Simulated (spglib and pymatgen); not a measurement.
Space group R-3, hexagonal axes (No. 148); a = 9.143 Å, b = 9.143 Å, c = 11.304 Å, α = 90.00°, β = 90.00°, γ = 120.00°

```csv
atom,site,symmetry,x,y,z
Tm,3a,-3.,0.0000,0.0000,0.0000
Mo,18f,1,0.1588,0.1782,0.4005
S,6c,3.,0.0000,0.0000,0.2360
S,18f,1,0.0456,0.3294,0.0825
```

**Question.** Generate every atomic position in the conventional cell.

**Answer.** 45 atoms, in fractional coordinates:

```
atom       x       y       z
----  ------  ------  ------
Tm    0.0000  0.0000  0.0000
Tm    0.3333  0.6667  0.6667
Tm    0.6667  0.3333  0.3333
Mo    0.0194  0.8412  0.4005
Mo    0.1551  0.6473  0.0672
Mo    0.1588  0.1782  0.4005
Mo    0.1745  0.4885  0.2662
Mo    0.1782  0.0194  0.5995
Mo    0.3139  0.8255  0.2662
Mo    0.3527  0.5079  0.0672
Mo    0.4885  0.3139  0.7338
Mo    0.4921  0.8449  0.0672
Mo    0.5079  0.1551  0.9328
Mo    0.5115  0.6861  0.2662
Mo    0.6473  0.4921  0.9328
Mo    0.6861  0.1745  0.7338
Mo    0.8218  0.9806  0.4005
Mo    0.8255  0.5115  0.7338
Mo    0.8412  0.8218  0.5995
Mo    0.8449  0.3527  0.9328
Mo    0.9806  0.1588  0.5995
S     0.0000  0.0000  0.2360
S     0.0000  0.0000  0.7640
S     0.3333  0.6667  0.4307
S     0.3333  0.6667  0.9027
S     0.6667  0.3333  0.0973
S     0.6667  0.3333  0.5693
S     0.0039  0.3829  0.7492
S     0.0456  0.3294  0.0825
S     0.0495  0.7123  0.5842
S     0.2838  0.9544  0.0825
S     0.2877  0.3373  0.5842
S     0.3294  0.2838  0.9175
S     0.3373  0.0495  0.4158
S     0.3789  0.9961  0.7492
S     0.3829  0.3789  0.2508
S     0.6171  0.6211  0.7492
S     0.6211  0.0039  0.2508
S     0.6627  0.9505  0.5842
S     0.6706  0.7162  0.0825
S     0.7123  0.6627  0.4158
S     0.7162  0.0456  0.9175
S     0.9505  0.2877  0.4158
S     0.9544  0.6706  0.9175
S     0.9961  0.6171  0.2508
```

Coordinates from mp-1103493 of the Materials Project (computed, not measured). Worked out with spglib and pymatgen to 0.01 Å.
